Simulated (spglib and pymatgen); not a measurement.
# SmMnSi2: one structure

Space group Cmcm (No. 63); a = 4.009 Å, b = 17.573 Å, c = 3.954 Å, α = β = γ = 90.00°

```
atom  site  symmetry       x       y       z
----  ----  --------  ------  ------  ------
Sm      4c       m2m  0.0000  0.1006  0.2500
Mn      4c       m2m  0.0000  0.2501  0.7500
Si      4c       m2m  0.0000  0.3251  0.2500
Si      4c       m2m  0.0000  0.4641  0.2500
```

Task: Compute the powder pattern for Co Kα radiation (λ = 1.79026 Å).

Result: Simulated powder pattern, Co Kα, λ = 1.79026 Å (kinematic, ideal powder, no thermal factors, no anomalous dispersion; the 30 strongest lines at most, above 1 %, up to 2θ = 90°):

```tsv
2θ (°)	d (Å)	I/Imax (%)	hkl
23.51	4.393	6.9	(040)
26.48	3.909	21	(110)
28.75	3.606	32	(021)
31.39	3.308	4.0	(130)
35.46	2.939	14	(041)
35.59	2.929	17	(060)
37.57	2.780	12	(111)
39.60	2.643	42	(150)
41.31	2.537	100	(131)
44.71	2.354	14	(061)
48.08	2.197	4.1	(151)
53.04	2.005	19	(200)
53.84	1.977	18	(002)
55.57	1.920	16	(081)
60.97	1.764	4.8	(112)
61.32	1.755	9.3	(190)
61.45	1.752	8.3	(221)
65.44	1.656	4.9	(241)
65.52	1.654	5.8	(260)
66.22	1.639	5.6	(062)
67.82	1.604	8.3	(191)
68.86	1.583	17	(152)
71.83	1.526	7.3	(261)
74.19	1.484	2.8	(1 11 0)
78.97	1.408	12	(202)
80.22	1.389	7.6	(1 11 1)
80.41	1.387	12	(281)
81.36	1.373	2.2	(0 12 1)
85.98	1.313	7.7	(192)
89.74	1.269	5.2	(262)
```

Structure: Materials Project mp-1078797, relaxed with DFT. Analysis: spglib and pymatgen, 0.01 Å.
